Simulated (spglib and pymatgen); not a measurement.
Space group P2₁/c (No. 14); a = 6.8500 Å, b = 6.9484 Å, c = 6.8241 Å, α = 90.00°, β = 99.41°, γ = 90.00°

```json
[
 {"atom": "Gd", "site": "4e", "symmetry": "1", "x": "0.6805", "y": "0.4639", "z": "0.2906"},
 {"atom": "S", "site": "4e", "symmetry": "1", "x": "0.4455", "y": "0.2398", "z": "0.4923"},
 {"atom": "Br", "site": "4e", "symmetry": "1", "x": "0.0832", "y": "0.6174", "z": "0.2889"}
]
```

**Question.** Expand the sites to the full conventional cell.

**Answer.** 12 atoms, in fractional coordinates:

```tsv
atom	x	y	z
Gd	0.3195	0.5361	0.7094
Gd	0.3195	0.9639	0.2094
Gd	0.6805	0.0361	0.7906
Gd	0.6805	0.4639	0.2906
S	0.4455	0.2398	0.4923
S	0.4455	0.2602	0.9923
S	0.5545	0.7398	0.0077
S	0.5545	0.7602	0.5077
Br	0.0832	0.6174	0.2889
Br	0.0832	0.8826	0.7889
Br	0.9168	0.1174	0.2111
Br	0.9168	0.3826	0.7111
```

Coordinates from mp-1212521 of the Materials Project (computed, not measured). (spglib and pymatgen; tolerance 0.01 Å.)
